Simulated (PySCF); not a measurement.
C₄H₉O₂ (cation, charge +1), SMILES C([OH+]CC)(=O)C, singlet, GFN2-xTB optimised geometry. Atoms within 1.6 Å of the plane z = 1.0 Å (x, y, z in Å): C5 (-0.77, 1.73, 0.00), H13 (0.32, 1.73, 0.00), H14 (-1.14, 2.75, 0.00), H15 (-1.09, 1.22, 0.92).

Method: B3LYP/def2-TZVP (PySCF 2.14.0).

Map of the log10 of the electron density (e/bohr³), floored at −4 on the plane z = 1.0 Å:

```
|                               |
|                               |
|                               |
|           ...                 |
|         .::::..               |
|        .:-==--:.              |
|        .-=++==-:.             |
|       .:-++*++=--:            |
|       .:=+****+==:.           |
|       .-=*###**+=-:           |
|       :-+#%%%#*+=-:           |
|       :-+#@@%#*+=-:           |
|       .-+#%@%#+=-:.           |
|       .-=*##*+=-:.            |
|        :-=+++=-:.             |
|         :-----:.              |
|          .::::.               |
|           ....                |
|            ...                |
|                               |
|                               |
|                               |
|                               |
|                               |
|                               |
|                               |
|                               |
|                               |
|                               |
|                               |
|                               |
```
Scale: ten equal steps from -4.00 (start of ' ') to -0.600 (end of '@'), in the order ' .:-=+*#%@'; x runs from -5.00 to 5.00, y from -5.00 (bottom) to 5.00 (top).
